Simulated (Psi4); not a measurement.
C₃H₁₂AlN, charge +1, doublet, at a GFN2-xTB geometry (such geometries of metal compounds can be far from the true shape) (a state made from the parent by changing its charge; the spin is typed, not shown lowest); CCSD(T)/STO-3G (Psi4).

Here is a job for Psi4.
```
memory 2 GB

molecule mol {
1 2
Al   -0.142130    0.069631    0.117655
C     0.059095    2.062369   -0.135822
H     1.055196    2.396970    0.157906
H    -0.674458    2.560241    0.499045
H    -0.130733    2.345888   -1.172160
C     0.423976   -0.656757    1.914215
H     1.394530   -0.255588    2.210023
H     0.467910   -1.746869    1.900881
H    -0.317159   -0.349248    2.652586
C    -1.790194   -0.765238   -0.696363
H    -2.657540   -0.423231   -0.130877
H    -1.746383   -1.853876   -0.638381
H    -1.912383   -0.459390   -1.736545
N     1.337364   -0.655189   -1.107063
H     1.363859   -1.676747   -1.119988
H     2.266873   -0.344014   -0.817869
H     1.219171   -0.355259   -2.076868
}

set {
  basis sto-3g
  reference uhf
  freeze_core true
  mp2_type conv
  scf_type pk
  puream true
  d_convergence 1e-8
}

energy('ccsd(t)')
print_variables()
```

The log (banner, timings and long lists left out):

```
   => Loading Basis Set <=

    Name: STO-3G
    Role: ORBITAL
    Keyword: BASIS

         ---------------------------------------------------------
                                   SCF
               by Justin Turney, Rob Parrish, Andy Simmonett
                          and Daniel G. A. Smith
                              UHF Reference
         ---------------------------------------------------------

  ==> Geometry <==

    Molecular point group: c1
    Full point group: C1

    Geometry (in Angstrom), charge = 1, multiplicity = 2:

       Center              X                  Y                   Z               Mass
    ------------   -----------------  -----------------  -----------------  -----------------
         AL          -0.136946948856     0.067091715773     0.113364285606    26.981538530000
         C            0.064278051144     2.059829715773    -0.140112714394    12.000000000000
         H            1.060379051144     2.394430715773     0.153615285606     1.007825032230
         H           -0.669274948856     2.557701715773     0.494754285606     1.007825032230
         H           -0.125549948856     2.343348715773    -1.176450714394     1.007825032230
         C            0.429159051144    -0.659296284227     1.909924285606    12.000000000000
         H            1.399713051144    -0.258127284227     2.205732285606     1.007825032230
         H            0.473093051144    -1.749408284227     1.896590285606     1.007825032230
         H           -0.311975948856    -0.351787284227     2.648295285606     1.007825032230
         C           -1.785010948856    -0.767777284227    -0.700653714394    12.000000000000
         H           -2.652356948856    -0.425770284227    -0.135167714394     1.007825032230
         H           -1.741199948856    -1.856415284227    -0.642671714394     1.007825032230
         H           -1.907199948856    -0.461929284227    -1.740835714394     1.007825032230
         N            1.342547051144    -0.657728284227    -1.111353714394    14.003074004430
         H            1.369042051144    -1.679286284227    -1.124278714394     1.007825032230
         H            2.272056051144    -0.346553284227    -0.822159714394     1.007825032230
         H            1.224354051144    -0.357798284227    -2.081158714394     1.007825032230

  Running in c1 symmetry.

  Rotational constants: A =      0.09083  B =      0.09083  C =      0.08505 [cm^-1]
[...]
  @UHF Final Energy:  -411.81317686933755
    Total Energy =                       -411.8131768693375534
[...]
      4   5   5   7        -0.0431208383
     15  14   0   2         0.0375987157
     12  14   0   0         0.0354648466
     10  10   7   8        -0.0338910953

    SCF energy       (wfn)                    = -411.813176869337553
    Reference energy (file100)                = -411.813176869335166

    Opposite-spin MP2 correlation energy      =   -0.214496326123751
    Same-spin MP2 correlation energy          =   -0.026271259733940
    Singles MP2 correlation energy            =   -0.000000000000000
    MP2 correlation energy                    =   -0.240767585857691
      * MP2 total energy                      = -412.053944455192834

    Opposite-spin CCSD correlation energy     =   -0.301601104260986
    Same-spin CCSD correlation energy         =   -0.021182170269211
    Singles CCSD correlation energy           =   -0.000000000000000
    CCSD correlation energy                   =   -0.322783274530197
      * CCSD total energy                     = -412.135960143865361

            **************************
            *                        *
            *        CCTRIPLES       *
            *                        *
            **************************

    Wave function   =    CCSD_T
    Reference wfn   =      UHF

    Nuclear Rep. energy (wfn)                =  234.416532017698785
    SCF energy          (wfn)                = -411.813176869337553
    Reference energy    (file100)            = -411.813176869335166
    CCSD energy         (file100)            =   -0.322783274530197
    Total CCSD energy   (file100)            = -412.135960143865361

    Number of ijk index combinations:
    Spin Case AAA:                                 560
    Spin Case BBB:                                 455
    Spin Case AAB:                                1800
    Spin Case ABB:                                1680
    AAA (T) energy                             =   -0.000013034174403
    BBB (T) energy                             =   -0.000039311360496
    AAB (T) energy                             =   -0.001316505105527
    ABB (T) energy                             =   -0.001325441215120
    (T) energy                                   =   -0.002694291855545
      * CCSD(T) total energy                     = -412.138654435720923

  Variable Map:
  ----------------------------------------------------------------------------
[...]
  Array Variable Map:
  ----------------------------------------------------------------------------
[...]
[...]
```
